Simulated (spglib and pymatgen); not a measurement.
```
CELL_PARAMETERS angstrom
      8.33706     0.00000     0.00000
     -4.16853     7.22011     0.00000
      0.00000     0.00000     4.12259
ATOMIC_POSITIONS crystal
  Ho 0.60510 0.00000 0.50000
  Ho 0.39490 0.39490 0.50000
  Ho 0.00000 0.60510 0.50000
  Ho 0.23713 0.00000 0.00000
  Ho 0.76287 0.76287 0.00000
  Ho 0.00000 0.23713 0.00000
  Bi 0.33333 0.66667 0.00000
  Bi 0.66667 0.33333 0.00000
  Rh 0.00000 0.00000 0.50000
```

Question: Give the reciprocal lattice vectors (with 2π) and the volume of the Brillouin zone.

Answer: rows in 1/Å:
```
0.7536  0.4351  0.0000
0.0000  0.8702  0.0000
0.0000  0.0000  1.5241
```

Zone volume 0.9996 Å⁻³.

Question: How many irreducible k-points remain of a Γ-centred 6×6×11 mesh, with time reversal?

Answer: 42 of 396.

Structure: Materials Project mp-975589, relaxed with DFT. Worked out with spglib and pymatgen to 0.01 Å.
